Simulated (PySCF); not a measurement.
Gas-phase reaction: 4 HCl + C2H4 → 2 CHCl2 + 6 H

Energies from PySCF (xtb for GFN2), thermal terms from the rigid-rotor harmonic-oscillator model, ideal gas at 1 bar. † marks an energy on the PBE0/def2-TZVP geometry and frequencies; other levels use their own. CCSD(T) freezes the core. Open shells (unrestricted): CHCl2 (multiplicity 2), H (multiplicity 2); the rest are closed-shell singlets. GFN2 has no spin-polarisation term. CHCl2: computed as isolated molecules; such fragments, hydroxides, amides, oligomers or adducts are transient or little studied in the gas. CCSD(T) isn't extrapolated to the basis-set limit.

```
level              ΔH°(298 K), kJ
-----------------  --------------
CCSD(T)/def2-SVP†            1757
GFN2-xTB                      ___
M06-2X/def2-TZVP†            1750
PBE/def2-SVP                 1665
PBE0/def2-QZVP†               ___
PBE0/def2-SVP†                ___
```

Task: Complete the blanks.

Result: 
- GFN2-xTB, ΔH°(298 K), kJ: 1946
- PBE0/def2-QZVP†, ΔH°(298 K), kJ: 1706
- PBE0/def2-SVP†, ΔH°(298 K), kJ: 1691
